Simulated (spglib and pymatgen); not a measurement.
## Rb2Cu(BrCl)2 in Cmce

Space group Cmce (No. 64); a = 16.565 Å, b = 7.314 Å, c = 7.316 Å, α = 90.00°, β = 90.00°, γ = 90.00°

| atom | site | symmetry | x | y | z |
|---|---|---|---|---|---|
| Rb | 8d | 2.. | 0.3668 | 0.0000 | 0.0000 |
| Cu | 4a | 2/m.. | 0.0000 | 0.0000 | 0.0000 |
| Br | 8d | 2.. | 0.1546 | 0.0000 | 0.0000 |
| Cl | 8f | m.. | 0.0000 | 0.2186 | 0.2186 |

Question: Decompose the zone-centre vibrations into irreducible representations and say which are IR or Raman active.

Answer: Point group mmm, 14 atoms in the primitive cell, 42 modes. Γ = 4Ag + 5B1g + 5B2g + 4B3g + 4Au + 8B1u + 8B2u + 4B3u. Acoustic: B1u + B2u + B3u. IR active: 7B1u + 7B2u + 3B3u. Raman active: 4Ag + 5B1g + 5B2g + 4B3g. Silent: 4Au. (Labels as in phonopy's character tables, standard setting.)

Structure: Materials Project mp-571638, relaxed with DFT. Analysis: spglib and pymatgen, 0.01 Å.
